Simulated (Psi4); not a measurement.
pentachlorodisilane (HCl5Si2), singlet, at a GFN2-xTB geometry. Base run: HF/STO-3G run with Psi4 1.11.

The Psi4 input:
```
memory 2 GB

molecule {
0 1
  Cl    1.89046147   -1.95679434    0.61530951
  Si    1.41286310   -0.23583106   -0.30689028
  Cl    2.41863119    1.27150779    0.56293635
  Si   -0.88879953    0.14194200   -0.21109408
  Cl   -1.62786709    0.25563369    1.66827887
  Cl   -1.34886418    1.87407233   -1.15443683
  Cl   -1.87448790   -1.34741894   -1.16619750
  H     1.87926045   -0.33456197   -1.68835575
}

set basis sto-3g

energy('scf')
print_variables()
```

The base run was repeated with changes; each row names its change, and settings that it needs were set with it.

| change | ΔE vs base (mEh) | SCF cycles | basis functions |
|---|---|---|---|
| base | 0.000 | 6 | 64 |
| guess = sapgau | 0.000 | 7 | 64 |
| ints_tolerance = 1e-8 | 0.000 | 6 | 64 |
| soscf = true | 0.000 | 5 | 64 |
| basis_guess = sto-3g | 0.000 | 1 | 64 |
| scf_type = pk | 1.681 | 6 | 64 |
| scf_type = mem_df | 0.000 | 6 | 64 |
| d_convergence = 1e-4 | 0.000 | 6 | 64 |
| level_shift = 0.3 | 0.000 | 6 | 64 |
| df_basis_scf = cc-pvtz-jkfit | 1.629 | 6 | 64 |
| scf_type = out_of_core | 1.681 | 6 | 64 |
| df_basis_scf = def2-universal-jkfit | 0.000 | 6 | 64 |
| scf_type = cd | 2.072 | 6 | 64 |
